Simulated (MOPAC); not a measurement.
A run for MOPAC: AM1 on CH4O2Pb (SMILES C[O][Pb][OH]), a point of a torsion scan.

```
AM1 1SCF PRECISE CHARGE=0 THREADS=1
CH4O2Pb

C     -1.38862407 1     0.13834406 1     0.45465672 1
O     -0.37176419 1     0.88583693 1     1.02302109 1
Pb     0.23701281 1     2.72395576 1     1.79388810 1
O     -1.42918692 1     4.01254753 1     1.63837602 1
H     -1.07844710 1    -0.21995754 1    -0.53549520 1
H     -2.31535783 1     0.71465736 1     0.33803441 1
H     -1.60290557 1    -0.73631004 1     1.08241434 1
H     -2.29633966 1     3.82613134 1     1.29196789 1
```

The log:

```
*******************************************************************************
 **                                                                           **
 **                              MOPAC v23.2.5                                **
 **                                                                           **
 *******************************************************************************
 ** MOPAC's Digital Object Identifier: https://doi.org/10.5281/zenodo.6511958 **
 **                                                                           **
 ** Please cite the open-source release paper for use of this MOPAC version:  **
 ** J. E. Moussa and J. J. P. Stewart (2026)                                  **
 ** MOPAC: An open-source semiempirical molecular orbital program             **
 ** J. Open Source Softw., 11(119), 8025, https://doi.org/10.21105/joss.08025 **
 *******************************************************************************

                              AM1 CALCULATION RESULTS

 *******************************************************************************
 *  AM1        - The AM1 Hamiltonian to be used
 *
 *
 *
 *                 CHARGE ON SYSTEM = 0
 *
 *
 *
 *  PRECISE    - TIGHTER CRITERIA TO BE USED
 *  1SCF       - DO 1 SCF AND THEN STOP
 *  THREADS=1  - MULTI-THREADING NOT USED
 *  T=         - A TIME OF 172800.0 SECONDS REQUESTED
 *  DUMP=N     - RESTART FILE WRITTEN EVERY 7200.0 SECONDS REQUESTED
 *******************************************************************************
AM1 1SCF PRECISE CHARGE=0 THREADS=1
 CH4O2Pb

   ATOM   CHEMICAL          X               Y               Z
  NUMBER   SYMBOL      (ANGSTROMS)     (ANGSTROMS)     (ANGSTROMS)

     1       C         -1.38862407  *   0.13834406  *   0.45465672  *
     2       O         -0.37176419  *   0.88583693  *   1.02302109  *
     3      Pb          0.23701281  *   2.72395576  *   1.79388810  *
     4       O         -1.42918692  *   4.01254753  *   1.63837602  *
     5       H         -1.07844710  *  -0.21995754  *  -0.53549520  *
     6       H         -2.31535783  *   0.71465736  *   0.33803441  *
     7       H         -1.60290557  *  -0.73631004  *   1.08241434  *
     8       H         -2.29633966  *   3.82613134  *   1.29196789  *



          CARTESIAN COORDINATES

    NO.       ATOM           X           Y           Z

     1         C         -1.3886      0.1383      0.4547
     2         O         -0.3718      0.8858      1.0230
     3        Pb          0.2370      2.7240      1.7939
     4         O         -1.4292      4.0125      1.6384
     5         H         -1.0784     -0.2200     -0.5355
     6         H         -2.3154      0.7147      0.3380
     7         H         -1.6029     -0.7363      1.0824
     8         H         -2.2963      3.8261      1.2920

  H: (AM1): M.J.S. DEWAR ET AL, J. AM. CHEM. SOC. 107 3902-3909 (1985)
  C: (AM1): M.J.S. DEWAR ET AL, J. AM. CHEM. SOC. 107 3902-3909 (1985)
  O: (AM1): M.J.S. DEWAR ET AL, J. AM. CHEM. SOC. 107 3902-3909 (1985)
 Pb: (AM1): J. J. P. STEWART, J. MOL. MOD., 10, 155-164 (2004)

           Empirical Formula: C H4 O2 Pb  =     8 atoms



      MOLECULAR POINT GROUP   :   Cs


      RHF CALCULATION, NO. OF DOUBLY OCCUPIED LEVELS = 12


 -------------------------------------------------------------------------------
 AM1 1SCF PRECISE CHARGE=0 THREADS=1
 CH4O2Pb



     1SCF WAS SPECIFIED, SO BFGS WAS NOT USED
     SCF FIELD WAS ACHIEVED


                              AM1 CALCULATION
                                                       MOPAC v23.2.5 Linux




          FINAL HEAT OF FORMATION =        -76.52191 KCAL/MOL =    -320.16768 KJ/MOL


          COSMO AREA              =        121.47 SQUARE ANGSTROMS
          COSMO VOLUME            =        106.42 CUBIC ANGSTROMS

          IONIZATION POTENTIAL    =          9.590747 EV
          HOMO LUMO ENERGIES (EV) =         -9.591 -0.913
          NO. OF FILLED LEVELS    =         12
          MOLECULAR WEIGHT        =        255.2414         POINT GROUP:  Cs

          MOLECULAR DIMENSIONS (Angstroms)

            Atom       Atom       Distance
            H     7    O     4     4.78445
           Pb     3    H     6     2.75335
            H     5    H     8     1.81078


          SCF CALCULATIONS        =          1





   ATOM   CHEMICAL          X               Y               Z
  NUMBER   SYMBOL      (ANGSTROMS)     (ANGSTROMS)     (ANGSTROMS)

     1       C         -1.38862407  *   0.13834406  *   0.45465672  *
     2       O         -0.37176419  *   0.88583693  *   1.02302109  *
     3      Pb          0.23701281  *   2.72395576  *   1.79388810  *
     4       O         -1.42918692  *   4.01254753  *   1.63837602  *
     5       H         -1.07844710  *  -0.21995754  *  -0.53549520  *
     6       H         -2.31535783  *   0.71465736  *   0.33803441  *
     7       H         -1.60290557  *  -0.73631004  *   1.08241434  *
     8       H         -2.29633966  *   3.82613134  *   1.29196789  *

                             CARTESIAN COORDINATES

   1    C       -1.388624070     0.138344060     0.454656720
   2    O       -0.371764190     0.885836930     1.023021090
   3   Pb        0.237012810     2.723955760     1.793888100
   4    O       -1.429186920     4.012547530     1.638376020
   5    H       -1.078447100    -0.219957540    -0.535495200
   6    H       -2.315357830     0.714657360     0.338034410
   7    H       -1.602905570    -0.736310040     1.082414340
   8    H       -2.296339660     3.826131340     1.291967890


           Empirical Formula: C H4 O2 Pb  =     8 atoms



      MOLECULAR POINT GROUP   :   Cs


                  EIGENVALUES
 -35.75786 -33.52104 -25.97255 -18.72609 -15.45988 -14.46249 -14.44603 -13.22583
 -10.90505 -10.47316  -9.68668  -9.59075  -0.91333  -0.15107   0.12198   5.28434
   5.37014   5.54898   6.83916   7.29506


              NET ATOMIC CHARGES AND DIPOLE CONTRIBUTIONS

  ATOM NO.   TYPE          CHARGE      No. of ELECS.   s-Pop       p-Pop
    1          C           0.032721        3.9673     1.20491     2.76237
    2          O          -0.710810        6.7108     1.84298     4.86783
    3         Pb           1.176892        2.8231     1.91404     0.90906
    4          O          -0.761365        6.7614     1.84627     4.91509
    5          H           0.029388        0.9706     0.97061
    6          H           0.013161        0.9868     0.98684
    7          H           0.029591        0.9704     0.97041
    8          H           0.190423        0.8096     0.80958
 DIPOLE           X         Y         Z       TOTAL
 POINT-CHG.     4.991     1.131     2.009     5.497
 HYBRID        -2.718    -0.758    -1.138     3.043
 SUM            2.273     0.372     0.871     2.462


          ATOMIC ORBITAL ELECTRON POPULATIONS

     Atom    s        px        py        pz
    1  C   1.20491   0.88515   0.92863   0.94859
    2  O   1.84298   1.51263   1.63668   1.71853
    3 Pb   1.91404   0.40568   0.19413   0.30925
    4  O   1.84627   1.32583   1.81721   1.77205
    5  H   0.97061
    6  H   0.98684
    7  H   0.97041
    8  H   0.80958

 **********************
 *                    *
 * JOB ENDED NORMALLY *
 *                    *
 **********************




 == MOPAC DONE ==
```

The run finished.

Cost: about 0.04 core-seconds (a rough figure).
